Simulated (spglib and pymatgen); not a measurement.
A powder of Rb2CoF4 is tetragonal.

Simulated powder pattern, Cu Kα, λ = 1.54184 Å (kinematic, ideal powder, no thermal factors, no anomalous dispersion; the 18 strongest lines at most, above 1 %, up to 2θ = 90°):

| 2θ (°) | I/Imax (%) |
|---|---|
| 12.76 | 13 |
| 28.69 | 100 |
| 30.06 | 73 |
| 38.88 | 9.1 |
| 38.94 | 20 |
| 39.94 | 31 |
| 43.03 | 47 |
| 49.96 | 18 |
| 52.54 | 37 |
| 59.42 | 20 |
| 62.49 | 14 |
| 70.18 | 7.8 |
| 70.37 | 8.2 |
| 70.89 | 11 |
| 76.13 | 9.1 |
| 76.78 | 7.5 |
| 83.96 | 7.9 |
| 85.98 | 9.4 |

Q: What lattice and cell parameters give these lines?

A: Centring I, a = b = 4.2037 Å, c = 13.8779 Å, α = β = γ = 90.00°. Lines: 12.76° (002), 28.69° (103), 30.06° (110), 38.88° (105), 38.94° (006), 39.94° (114), 43.03° (200), 49.96° (116), 52.54° (213), 59.42° (206), 62.49° (220), 70.18° (303), 70.37° (208), 70.89° (310), 76.13° (226), 76.78° (314), 83.96° (316), 85.98° (323). The structure behind the pattern has space group I4/mmm (No. 139); the lines alone need not fix it.

The structure is the DFT-relaxed one (GGA, GGA+U or r2SCAN) of Materials Project entry mp-559959. By spglib and pymatgen, symprec 0.01 Å.
